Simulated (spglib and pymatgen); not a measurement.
This cell was written in a non-standard basis with a shifted origin.

```
CELL_PARAMETERS angstrom
      3.70014    -2.44697    -4.04791
     -1.62826    -1.59691    -6.81456
      4.21341     1.85138     0.11442
ATOMIC_POSITIONS crystal
  Eu 0.07641 0.24496 0.02834
  Eu 0.00917 0.74496 0.81196
  Si 0.66265 0.24496 0.73522
  Si 0.42293 0.74496 0.10508
```

What is the symmetry of this crystal? Give space group, standard cell and sites.

Orthorhombic, point group mmm, Pearson symbol oS8; the primitive cell holds 4 atoms. Sites, in one of the equivalent choices of origin:

Space group Cmcm (No. 63); a = 4.6036 Å, b = 11.0934 Å, c = 3.9465 Å, α = β = γ = 90.00°

```csv
atom,site,symmetry,x,y,z
Eu,4c,m2m,0.0000,0.1418,0.7500
Si,4c,m2m,0.0000,0.5651,0.2500
```

Structure: Materials Project mp-21279, relaxed with DFT. Analysis: spglib and pymatgen, 0.01 Å.
